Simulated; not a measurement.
Troubleshooting the program: a failed run on TeO2 (Pnma, 12 atoms in the cell). The aim is a self-consistent single point with DFT, PBEsol, plane waves, default PAW files made with PBE.

Cell that was meant: a = 5.8466 Å, b = 3.4788 Å, c = 6.9397 Å, α = 90.00°, β = 90.00°, γ = 90.00°.

Part of the input:

```yaml
# TeO2
crystal:
  cell:
    - [5.846600, 0.000000, 0.000000]
    - [0.000000, 3.478775, 0.000000]
    - [0.000000, 0.000000, 6.939749]
```

Log, with long lists cut:

```
Error: YAML parse error: error: line 3 column 3: unknown field `cell`, expected one of checkpoint, saddle_side, structure_sha256, lattice, periodic, space_group, setting, atoms, reduce_to_primitive, conventional_axes, supercell, defects, symmetry, host
 --> <input>:3:3
  |
1 | # TeO2
2 | crystal:
3 |   cell:
  |   ^ unknown field `cell`, expected one of checkpoint, saddle_side, structure_sha256, lattice, periodic, space_group, setting, atoms, reduce_to_primitive, [...]
4 |     - [5.846600, 0.000000, 0.000000]
5 |     - [0.000000, 3.478775, 0.000000]
  |
```

Question: Read the log: what does the program object to, and what is the fix?

Answer: The program does not know the word cell. To fix it, write lattice. The program stopped before any SCF iteration.

The sound input it was made from differs as follows (other fixes are possible):
```diff
-  cell:
+  lattice:
```

With that input, the run converged in 7 iterations: free energy E − TS (on the zero of these files) -32081.9859 eV; top of the valence band (on the code's own zero) 12.46 eV; gap on the k-point mesh 1.80 eV; pressure -3.12 GPa; largest force (vector length) 1.528 eV/Å (DFT, PBEsol, plane waves, default PAW files made with PBE).

On the sound input: the starting cell was generated: these elements placed on a structure prototype, without a prior relaxation; it need not be a known phase or ordering of this composition. Spin-orbit coupling is off. With a pressure of about -3 GPa the cell is away from its equilibrium volume at this level. Forces in this geometry exceed 1 eV/Å. The program's pressure includes its estimate of the finite-basis (Pulay) stress. Without the estimate this run gives -3.88 GPa.
